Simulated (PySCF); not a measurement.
C₄H₅BO₂, SMILES O1B(C=C)OC=C1. Atoms are numbered in the order given.

```xyz
12

C     -0.3661     2.6817     0.0000
C      0.5856     1.7390     0.0000
B      0.2423     0.2260     0.0000
O     -1.0417    -0.2996     0.0000
C     -0.8831    -1.6649     0.0000
C      0.4229    -1.9667     0.0000
O      1.1641    -0.8084     0.0000
H     -1.4288     2.4125     0.0000
H     -0.1307     3.7523     0.0000
H      1.6387     2.0452     0.0000
H     -1.7733    -2.2911     0.0000
H      0.9484    -2.9198     0.0000
```
Charge 0, spin multiplicity 1.

Geometry: ωB97X-D3(BJ)/def2-SVP. This is a generated structure with no PubChem entry under its InChIKey; it may be hypothetical. Other conformers were not sampled.

The numbers are results of TDA-PBE/def2-SVPD (PySCF 2.14.0), not measurements.

Vertical excitations. Isolated molecule, no solvent. State labels are in the subgroup Cs.

Computed UV-visible absorptions:
| state | symmetry | energy (eV) | λ (nm) | f | main pairs |
|---|---|---|---|---|---|
| S1 | A' | 4.45 | 278 | 0.202 | HOMO→LUMO 91 % |
| S2 | A" | 5.75 | 216 | 0.010 | HOMO→LUMO+2 100 % |
| S3 | A' | 6.26 | 198 | 0.021 | HOMO→LUMO+1 48 %, HOMO−1→LUMO+1 45 % |
| S4 | A" | 6.43 | 193 | 0.004 | HOMO→LUMO+3 97 % |
| S5 | A" | 6.48 | 191 | 0.000 | HOMO−2→LUMO 94 % |
| S6 | A" | 6.71 | 185 | 0.003 | HOMO→LUMO+4 98 % |
| S7 | A" | 6.85 | 181 | 0.001 | HOMO→LUMO+5 90 % |
| S8 | A" | 6.87 | 181 | 0.000 | HOMO−3→LUMO 89 % |
| S9 | A' | 6.92 | 179 | 0.387 | HOMO−1→LUMO 55 %, HOMO→LUMO+6 28 % |
| S10 | A' | 7.18 | 173 | 0.030 | HOMO−4→LUMO 52 %, HOMO−1→LUMO+1 33 %, HOMO→LUMO+1 8 % |
| T1 | A' | 3.49 | 356 | 0 | HOMO→LUMO 93 % |
| T2 | A' | 4.39 | 282 | 0 | HOMO→LUMO+1 94 % |
| T3 | A' | 4.53 | 274 | 0 | HOMO−1→LUMO 88 % |
| T4 | A" | 5.65 | 219 | 0 | HOMO→LUMO+2 100 % |
Triplets are in the Tamm–Dancoff approximation.
